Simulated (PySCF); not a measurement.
Gas-phase reaction: 2 SiCl3F + F2 → 2 SiCl2F2 + 2 Cl

Computed with PySCF and rigid-rotor harmonic-oscillator thermochemistry at 1 bar. † marks an energy on the PBE0/def2-TZVP geometry and frequencies. CCSD(T) freezes the core. Open shells (unrestricted): Cl (multiplicity 2); the rest are closed-shell singlets. Spin-orbit splitting is ignored; it lowers the true energy and changes the entropy of Cl. CCSD(T) isn't extrapolated to the basis-set limit.

M06-2X/def2-TZVP† gives ΔH°(298 K) = -243 kJ.

Q: What do LDA/def2-TZVP†, CCSD(T)/def2-SVP†, r2SCAN/def2-TZVP† give?

A: LDA/def2-TZVP†: -109 kJ; CCSD(T)/def2-SVP†: -238 kJ; r2SCAN/def2-TZVP†: -207 kJ. For scale, ΔH°(298 K) is -243 kJ at this level, -208 kJ at ωB97M-V/def2-TZVP†, and runs from -448 to -109 kJ over the 20 levels computed.
